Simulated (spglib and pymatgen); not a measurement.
Space group I4mm (No. 107); a = 4.332 Å, b = 4.332 Å, c = 9.813 Å, α = 90.00°, β = 90.00°, γ = 90.00°

| atom | site | symmetry | x | y | z |
|---|---|---|---|---|---|
| Eu | 2a | 4mm | 0.0000 | 0.0000 | 0.0016 |
| Ni | 2a | 4mm | 0.0000 | 0.0000 | 0.3459 |
| Ge | 4b | 2mm. | 0.0000 | 0.5000 | 0.2474 |
| Ge | 2a | 4mm | 0.0000 | 0.0000 | 0.5832 |

Question: How many optical modes are there at Γ, of which symmetry, and which show in IR and Raman spectra?

Answer: Point group 4mm, 5 atoms in the primitive cell, 15 modes. Γ = 4A1 + B1 + 5E. Acoustic: A1 + E. IR active: 3A1 + 4E. Raman active: 3A1 + B1 + 4E. Silent: none. (Labels as in phonopy's character tables, standard setting.)

Structure: Materials Project mp-974769, relaxed with DFT. (spglib and pymatgen; tolerance 0.01 Å.)
